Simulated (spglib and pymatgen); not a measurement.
Space group Fm-3m (No. 225); a = b = c = 12.8868 Å, α = β = γ = 90.00°

```json
[
 {"atom": "K", "site": "4b", "symmetry": "m-3m", "x": "0.5000", "y": "0.5000", "z": "0.5000"},
 {"atom": "Cs", "site": "8c", "symmetry": "-43m", "x": "0.2500", "y": "0.2500", "z": "0.2500"},
 {"atom": "Pr", "site": "4a", "symmetry": "m-3m", "x": "0.0000", "y": "0.0000", "z": "0.0000"},
 {"atom": "I", "site": "24e", "symmetry": "4m.m", "x": "0.0000", "y": "0.0000", "z": "0.2420"}
]
```

**Question.** How many optical modes are there at Γ, of which symmetry, and which show in IR and Raman spectra?

**Answer.** Point group m-3m, 10 atoms in the primitive cell, 30 modes. Γ = A1g + Eg + T1g + 2T2g + 5T1u + T2u. Acoustic: T1u. IR active: 4T1u. Raman active: A1g + Eg + 2T2g. Silent: T1g + T2u. (Labels as in phonopy's character tables, standard setting.)

The structure is the DFT-relaxed one (GGA, GGA+U or r2SCAN) of Materials Project entry mp-1113035. Worked out with spglib and pymatgen to 0.01 Å.
